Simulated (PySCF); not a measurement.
Gas-phase reaction: In2O + 3 Cl → 2 InCl + ClO

Computed with PySCF and rigid-rotor harmonic-oscillator thermochemistry at 1 bar. † marks an energy on the PBE0/def2-TZVP geometry and frequencies; other levels use their own. Open shells (unrestricted): Cl (multiplicity 2), ClO (multiplicity 2); the rest are closed-shell singlets. Spin-orbit splitting is ignored; it lowers the true energy and changes the entropy of Cl, ClO. B3LYP is the form with VWN-RPA correlation. In: scalar-relativistic def2 core potential, no spin-orbit coupling.

| level | ΔH°(298 K), kJ |
|---|---|
| B3LYP/def2-TZVP† | [?] |
| BLYP/def2-TZVP† | -394 |
| M06-2X/def2-TZVP† | -395 |
| PBE/def2-SVP | [?] |
| PBE/def2-TZVP† | [?] |
| PBE0/def2-QZVP† | -415 |
| PBE0/def2-SVP† | [?] |
| PBE0/def2-TZVP | -415 |
| r2SCAN/def2-TZVP† | -413 |
| ωB97M-V/def2-TZVP† | -402 |
| ωB97X-V/def2-TZVP† | -397 |

Problem. What belongs in the gaps?

Solution. 
- B3LYP/def2-TZVP†, ΔH°(298 K), kJ: -386
- PBE/def2-SVP, ΔH°(298 K), kJ: -414
- PBE/def2-TZVP†, ΔH°(298 K), kJ: -438
- PBE0/def2-SVP†, ΔH°(298 K), kJ: -386
